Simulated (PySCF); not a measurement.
Gas-phase reaction: H2S2 ⇌ S + H2S

Computed with PySCF and rigid-rotor harmonic-oscillator thermochemistry at 1 bar. † marks an energy on the PBE0/def2-TZVP geometry and frequencies; other levels use their own. CCSD(T) freezes the core. 6-31G* has spherical d functions here. Open shells (unrestricted): S (multiplicity 3, electronic degeneracy 9); the rest are closed-shell singlets. Spin-orbit splitting is ignored; it lowers the true energy and changes the entropy of S. No R ln 2 is added for the mirror-image form of H2S2. CCSD(T) isn't extrapolated to the basis-set limit; its ΔH°(298 K) is 175.2 kJ in def2-SVP and 218.2 kJ in def2-TZVPP. The harmonic model lacks anharmonicity and excited electronic states, which grow with temperature; levels with a mode under 35 cm⁻¹ are left out. Internal rotation in H2S2 is treated as a harmonic vibration of one conformer, which makes the entropy rough.

```json
[
 {"level": "CCSD(T)/def2-SVP†", "ΔE electronic, kJ": "179", "ΔH°(298 K), kJ": "175", "ΔS°(298 K), J/K": "125", "ΔG°(2000 K), kJ": "-74"},
 {"level": "HF/6-31G*", "ΔE electronic, kJ": "80", "ΔH°(298 K), kJ": "76", "ΔS°(298 K), J/K": "125", "ΔG°(2000 K), kJ": "-176"},
 {"level": "HF/def2-TZVP†", "ΔE electronic, kJ": "106", "ΔH°(298 K), kJ": "102", "ΔS°(298 K), J/K": "125", "ΔG°(2000 K), kJ": "-147"},
 {"level": "PBE/def2-SVP", "ΔE electronic, kJ": "252", "ΔH°(298 K), kJ": "248", "ΔS°(298 K), J/K": "123", "ΔG°(2000 K), kJ": "3"},
 {"level": "PBE/def2-TZVP†", "ΔE electronic, kJ": "269", "ΔH°(298 K), kJ": "265", "ΔS°(298 K), J/K": "125", "ΔG°(2000 K), kJ": "16"},
 {"level": "PBE0/def2-QZVP†", "ΔE electronic, kJ": "254", "ΔH°(298 K), kJ": "250", "ΔS°(298 K), J/K": "125", "ΔG°(2000 K), kJ": "0"},
 {"level": "ωB97X-V/def2-TZVP†", "ΔE electronic, kJ": "255", "ΔH°(298 K), kJ": "251", "ΔS°(298 K), J/K": "125", "ΔG°(2000 K), kJ": "1"}
]
```
ΔH° is lowest at HF/6-31G* and highest at PBE/def2-TZVP†. No reference value is set beside these.
